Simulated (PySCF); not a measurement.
SMILES [Pb]([I])[NH2], singlet at its B3LYP/def2-SVP optimised geometry (Å):

```
5

Pb    -1.2355    -1.0211     0.0000
I     -1.4906     1.8563     0.0000
N      0.9077    -1.0211     0.0000
H      1.4767    -0.1763    -0.0168
H      1.4906    -1.8563    -0.0175
```

Computed with B3LYP/def2-TZVP, def2 effective core potentials past Kr (PySCF). The core electrons that the potentials of I, Pb replace are not part of the density.

Map of the electrostatic potential (hartree/e), clipped to [-0.08, 0.12] on the plane z = 1.0 Å:

```
|0000000000000000000001111111111|
|0000000011100000000001111111111|
|0000000111111000000000111111111|
|0000001233321100000000111111111|
|0000012467753200000000111111111|
|0000024799997310000000111111111|
|0000136999999520000001111111111|
|0000149999999831000001111111111|
|0000149999999931000011111111111|
|0000149999999831000011111111111|
|0000137999999631000111122222222|
|0000125899998421111112222222222|
|1101123579986421111122222222222|
|1111223567776432111222322222222|
|1122234689999753211223332222222|
|2223346899999974211123332222222|
|2233468999999995211122222222222|
|2334579999999996211112222222222|
|2334589999999997312221112222222|
|3334589999999997312221112222222|
|3334579999999997312221222222222|
|3334579999999996311122222222222|
|3334568999999996321223333222222|
|3334456899999975322233333322222|
|3333445678999865333334433332222|
|3333344566777654433333333332222|
|3333344455555544433333333332222|
|2333333444444444333333333332222|
|2333333344444443333333333322222|
|2233333333343333333333333222222|
|2233333333333333333333332222222|
```
Scale: ten equal steps from -0.029 (start of '0') to 0.120 (end of '9'), in the order '0123456789'; x runs from -4.00 to 4.00, y from -4.00 (bottom) to 4.00 (top).
